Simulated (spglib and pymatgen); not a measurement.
# Rb₂V(OF₂)₂ in Cmcm

```cif
data_F16O8Rb8V4
_chemical_formula_sum 'Rb8 V4 O8 F16'
_space_group_name_H-M_alt 'Cmcm'
_space_group_IT_number 63
_space_group_name_Hall '-C 2c 2'
_cell_length_a 8.53816
_cell_length_b 8.76892
_cell_length_c 9.29606
_cell_angle_alpha 90.000
_cell_angle_beta 90.000
_cell_angle_gamma 90.000
loop_
_atom_site_label
_atom_site_type_symbol
_atom_site_symmetry_multiplicity
_atom_site_Wyckoff_symbol
_atom_site_fract_x
_atom_site_fract_y
_atom_site_fract_z
_atom_site_occupancy
Rb1 Rb 8 e 0.24776 0.00000 0.00000 1
V1 V 4 c 0.00000 0.25365 0.25000 1
O1 O 4 c 0.00000 0.06248 0.25000 1
O2 O 4 c 0.00000 0.47959 0.25000 1
F1 F 8 f 0.00000 0.26267 0.04562 1
F2 F 8 g 0.21554 0.28980 0.25000 1
```

### Question
Decompose the zone-centre vibrations into irreducible representations and say which are IR or Raman active.

### Answer
Point group mmm, 18 atoms in the primitive cell, 54 modes. Γ = 8Ag + 8B1g + 4B2g + 7B3g + 3Au + 8B1u + 9B2u + 7B3u. Acoustic: B1u + B2u + B3u. IR active: 7B1u + 8B2u + 6B3u. Raman active: 8Ag + 8B1g + 4B2g + 7B3g. Silent: 3Au. (Labels as in phonopy's character tables, standard setting.)

The structure is the DFT-relaxed one (GGA, GGA+U or r2SCAN) of Materials Project entry mp-1188203. (spglib and pymatgen; tolerance 0.01 Å.)
